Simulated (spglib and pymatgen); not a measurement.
# Ce3IrI3 structure problem

Given:

```yaml
crystal:
  lattice:
    - [-6.24009, 6.24009, 6.24009]
    - [6.24009, -6.24009, 6.24009]
    - [6.24009, 6.24009, -6.24009]
  atoms:
    - { symbol: Ce, position: [0.27256, 0.75000, 0.22744] }
    - { symbol: Ce, position: [0.75000, 0.02256, 0.47744] }
    - { symbol: Ce, position: [0.02256, 0.04512, 0.27256] }
    - { symbol: Ce, position: [0.04512, 0.27256, 0.02256] }
    - { symbol: Ce, position: [0.22744, 0.45488, 0.47744] }
    - { symbol: Ce, position: [0.75000, 0.22744, 0.27256] }
    - { symbol: Ce, position: [0.47744, 0.75000, 0.02256] }
    - { symbol: Ce, position: [0.45488, 0.47744, 0.22744] }
    - { symbol: Ce, position: [0.22744, 0.27256, 0.75000] }
    - { symbol: Ce, position: [0.27256, 0.02256, 0.04512] }
    - { symbol: Ce, position: [0.47744, 0.22744, 0.45488] }
    - { symbol: Ce, position: [0.02256, 0.47744, 0.75000] }
    - { symbol: Ir, position: [0.50000, 0.00000, 0.25000] }
    - { symbol: Ir, position: [0.00000, 0.25000, 0.50000] }
    - { symbol: Ir, position: [0.25000, 0.25000, 0.25000] }
    - { symbol: Ir, position: [0.25000, 0.50000, 0.00000] }
    - { symbol: I, position: [0.25000, 0.98996, 0.51004] }
    - { symbol: I, position: [0.98996, 0.97992, 0.73996] }
    - { symbol: I, position: [0.97992, 0.73996, 0.98996] }
    - { symbol: I, position: [0.73996, 0.25000, 0.76004] }
    - { symbol: I, position: [0.25000, 0.76004, 0.73996] }
    - { symbol: I, position: [0.51004, 0.25000, 0.98996] }
    - { symbol: I, position: [0.52008, 0.51004, 0.76004] }
    - { symbol: I, position: [0.76004, 0.52008, 0.51004] }
    - { symbol: I, position: [0.73996, 0.98996, 0.97992] }
    - { symbol: I, position: [0.76004, 0.73996, 0.25000] }
    - { symbol: I, position: [0.98996, 0.51004, 0.25000] }
    - { symbol: I, position: [0.51004, 0.76004, 0.52008] }
```

Task: Find the space group, the conventional cell and the occupied Wyckoff positions.

Result: Cubic, point group 432, Pearson symbol cI56; the primitive cell holds 28 atoms. Sites, in one of the equivalent choices of origin:

Space group I4₁32 (No. 214); a = b = c = 12.4802 Å, α = β = γ = 90.00°

```csv
atom,site,symmetry,x,y,z
Ce,24g,..2,0.1024,0.3524,0.1250
Ir,8a,.32,0.1250,0.1250,0.1250
I,24h,..2,0.1150,0.1350,0.6250
```

Coordinates from mp-1192762 of the Materials Project (computed, not measured). By spglib and pymatgen, symprec 0.01 Å.
